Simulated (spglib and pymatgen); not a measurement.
```
CELL_PARAMETERS angstrom
      6.39584     0.00000     0.00000
     -3.19792     5.53896     0.00000
      0.00000     0.00000     3.85041
ATOMIC_POSITIONS crystal
  Zr 0.00000 0.41675 0.50000
  Zr 0.41675 0.00000 0.50000
  Zr 0.58325 0.58325 0.50000
  P  0.33333 0.66667 0.00000
  P  0.66667 0.33333 0.00000
  P  0.00000 0.00000 0.50000
  Os 0.00000 0.75354 0.00000
  Os 0.75354 0.00000 0.00000
  Os 0.24646 0.24646 0.00000
```

Task: Compute the reciprocal basis b1, b2, b3 (a_i·b_j = 2π δ_ij).

Result: rows in 1/Å:
```
0.9824  0.5672  0.0000
0.0000  1.1344  0.0000
0.0000  0.0000  1.6318
```

Zone volume 1.818 Å⁻³.

Task: How many irreducible k-points remain of a Γ-centred 6×6×9 mesh, with time reversal?

Result: 35 of 324.

The structure is the DFT-relaxed one (GGA, GGA+U or r2SCAN) of Materials Project entry mp-1095207. Worked out with spglib and pymatgen to 0.01 Å.
